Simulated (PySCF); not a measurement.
Gas-phase reaction: GaOH + CH3CO (acetyl) = GaH + H + 2 HCO

Computed with PySCF (xtb for GFN2) and rigid-rotor harmonic-oscillator thermochemistry at 1 bar. † marks an energy on the PBE0/def2-TZVP geometry and frequencies; other levels use their own. MP2 and CCSD(T) freeze the core. Open shells (unrestricted): CH3CO (acetyl) (multiplicity 2), H (multiplicity 2), HCO (multiplicity 2); the rest are closed-shell singlets. GFN2 has no spin-polarisation term. Ga: all electrons, no relativistic terms. GaOH, GaH: computed as isolated molecules; such fragments, hydroxides, amides, oligomers or adducts are transient or little studied in the gas. MP2 isn't extrapolated to the basis-set limit; its ΔH°(298 K) is 634.4 kJ in def2-SVP and 675.3 kJ in def2-TZVPP. CCSD(T) isn't extrapolated to the basis-set limit; its ΔH°(298 K) is 624.8 kJ in def2-SVP and 662.3 kJ in def2-TZVPP. The harmonic model lacks anharmonicity and excited electronic states, which grow with temperature; levels with a mode under 35 cm⁻¹ are left out. Internal rotation in CH3CO (acetyl) is treated as a harmonic vibration of one conformer, which makes the entropy rough. Warning, point group unlike the PBE0 one: GaOH (GFN2-xTB).

ΔH° and ΔS° at 298 K: CCSD(T)/def2-SVP† 625 kJ, 247 J/K; GFN2-xTB 887 kJ, 262 J/K; HF/def2-TZVP† 546 kJ, 247 J/K; MP2/def2-TZVPP† 675 kJ, 247 J/K; PBE/def2-TZVP† 652 kJ, 247 J/K.

**Question.** With the heat capacities included, give log10 K (1 bar) at 1000, 1600, 1800, 2000, 2500 K from CCSD(T)/def2-SVP†, GFN2-xTB, HF/def2-TZVP†, MP2/def2-TZVPP†, PBE/def2-TZVP†.

**Answer.** 
```
T (K)  CCSD(T)/def2-SVP†  GFN2-xTB  HF/def2-TZVP†  MP2/def2-TZVPP†  PBE/def2-TZVP†
-----  -----------------  --------  -------------  ---------------  --------------
1000               -19.4     -32.3          -15.3            -22.0           -20.8
1600                -7.0     -14.8           -4.5             -8.7            -7.9
1800                -4.8     -11.6           -2.5             -6.2            -5.6
2000                -3.0      -9.0           -0.9             -4.3            -3.7
2500                 0.3      -4.4            1.9             -0.7            -0.3
```
